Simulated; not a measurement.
DFT, PBE, plane waves, the program's default PAW files, spin-polarised: MoN, long cell, atoms displaced (from the phase in space group 187, mp-13036) (N10Mo10), 20 atoms, spin-polarised from a ferromagnetic start (2 μB on Mo), ending non-magnetic. Basis and mesh were picked for this test and aren't claimed converged.

```yaml
cell: 2.89, 2.89, 28.56 Å; 90, 90, 120°
distance_to_the_nearest_atom: 2.08 to 2.20 Å
task: single point
k mesh: 6×6×1
hamiltonian.xc: pbe
kind_of_files: paw
scf.occupations.method: gaussian
scf.occupations.width: 0.05 eV
output.forces: true
magnetization.spin_polarized: true
binding of workers (--pin): off
k-point pools (--kpoint-pools): 1
memory maximum (--max-ram): 8GiB
accuracy: medium (default)
basis.precision: auto (default)
basis.xc_grid: 2 (default)
scf.eigensolver.kind: auto (default)
scf.convergence.dr2_threshold: 1e-07 (default)
scf.lower_state_search: light (default)
k-points after symmetry (for each spin): 20
bands_at_the_start: 126
electrons: 190
plane waves at Γ: 4019
cutoff (eV): 420
FFT grid: 20×20×192
symmetry_operations: 1
```

One run each.

All on 4 threads. Base settings, kept where nothing else is said: scf.mixing.algorithm = auto (default), scf.mixing.preconditioner = auto (default) (scf.mixing.beta, scf.mixing.ndim not set). The settings tried:
- scf.mixing.preconditioner = local_kerker
- scf.mixing.algorithm = broyden, scf.mixing.beta = 0.3
- scf.mixing.preconditioner = resta
- scf.mixing.preconditioner = kerker
- scf.mixing.preconditioner = ldos
- scf.mixing.algorithm = broyden, scf.mixing.beta = 1
- scf.mixing.algorithm = broyden, scf.mixing.preconditioner = none
- scf.mixing.algorithm = anderson
- scf.mixing.algorithm = broyden, scf.mixing.beta = 0.1
- scf.mixing.algorithm = msr1
- scf.mixing.preconditioner = none
- scf.mixing.algorithm = broyden
- scf.mixing.algorithm = broyden, scf.mixing.beta = 0.7
- scf.mixing.algorithm = anderson, scf.mixing.ndim = 1
- scf.mixing.algorithm = broyden, scf.mixing.preconditioner = kerker
- the base settings
- scf.mixing.preconditioner = kerker_dos

Question: Predict which of these converge in the fewest SCF iterations (all cycles of the run, searches included).

Answer: Fewest SCF iterations (all cycles of the run, searches included), with those close behind: scf.mixing.preconditioner = ldos (13); scf.mixing.algorithm = msr1 (15); the base settings (16); scf.mixing.preconditioner = kerker (16). Most among those that reach the base run's result: scf.mixing.algorithm = broyden, scf.mixing.beta = 0.1 (61); scf.mixing.algorithm = broyden, scf.mixing.preconditioner = none (61). All converged.

```
setting                                                             SCF iterations (all cycles of the run, searches included)  applications of H to a band        end
------------------------------------------------------------------  ---------------------------------------------------------  ---------------------------  ---------
scf.mixing.preconditioner = ldos                                                                                           13                       122320  converged
scf.mixing.algorithm = msr1                                                                                                15                       111225  converged
the base settings                                                                                                          16                       115904  converged
scf.mixing.preconditioner = kerker                                                                                         16                       115904  converged
scf.mixing.preconditioner = kerker_dos                                                                                     18                       118996  converged
scf.mixing.algorithm = broyden, scf.mixing.beta = 0.7                                                                      19                       130095  converged
scf.mixing.algorithm = broyden, scf.mixing.beta = 1                                                                        20                       141777  converged
scf.mixing.preconditioner = local_kerker                                                                                   22                       143118  converged
scf.mixing.algorithm = broyden                                                                                             23                       179713  converged
scf.mixing.algorithm = broyden, scf.mixing.preconditioner = kerker                                                         23                       179713  converged
scf.mixing.algorithm = broyden, scf.mixing.beta = 0.3                                                                      23                       179713  converged
scf.mixing.algorithm = anderson                                                                                            26                       219543  converged
scf.mixing.algorithm = anderson, scf.mixing.ndim = 1                                                                       46                       255628  converged
scf.mixing.preconditioner = none                                                                                           49                       328275  converged
scf.mixing.preconditioner = resta                                                                                          49                       328275  converged
scf.mixing.algorithm = broyden, scf.mixing.preconditioner = none                                                           61                       458529  converged
scf.mixing.algorithm = broyden, scf.mixing.beta = 0.1                                                                      61                      1276683  converged
```

9 planned settings were not run, for want of time.

Keys are those of the program.
